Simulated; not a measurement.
C₂HN₂, charge +1, singlet, geometry from GFN2-xTB; the program with MP2/cc-pVDZ.

The program was given this input:
Input for the program:
```yaml
crystal:
  periodic: [false, false, false]
  atoms:
    - {symbol: N, position_ang: [-0.00000000, -0.00000000, -1.72377580]}
    - {symbol: C, position_ang: [-0.00000000, -0.00000000, -0.57867697]}
    - {symbol: C, position_ang: [0.00000000, 0.00000000, 0.78803338]}
    - {symbol: N, position_ang: [0.00000000, 0.00000000, 1.93512773]}
    - {symbol: H, position_ang: [-0.00000000, -0.00000000, -2.73560202]}
basis:
  gaussian:
    orbitals: cc-pVDZ
total_charge: 1
magnetization: {spin_polarized: false}
correlation: {method: mp2, electrons: outside_noble_gas}
accuracy: high
```

Question: What does the program print? Leave out banner, timings and long lists.

Answer: 
```
Functional definition: HF
1212 factors; integrals over basis functions are off by at most 8.0e-9 eV
mean field evaluation 1: about -5027.1136 eV, gradient 3.6e1 eV
mean field evaluation 2: about -5027.1152 eV, gradient 3.6e1 eV
mean field evaluation 4: about -5030.2465 eV, gradient 4.3e0 eV
mean field evaluation 8: about -5030.3226 eV, gradient 7.4e-2 eV
mean field -5030.32257406 eV, -184.8609449217 hartree, gradient 2.0e-8 eV, S^2 0.000000; 0 other end points of the search recorded, 0 dependent functions left out; unrestricted orbitals would lower it
mean field evaluation 16: about -5030.3816 eV, gradient 3.0e-1 eV
4 core orbitals not correlated
reference -5030.32257406 eV, -184.8609449217 hartree; 9, 9 occupied and 48, 48 virtual orbitals, 1212 factors
second order -15.09572974 eV of doubles, -0.00000000 eV of singles
Total energy: -5045.41830380 eV, -185.4157027574 hartree
```
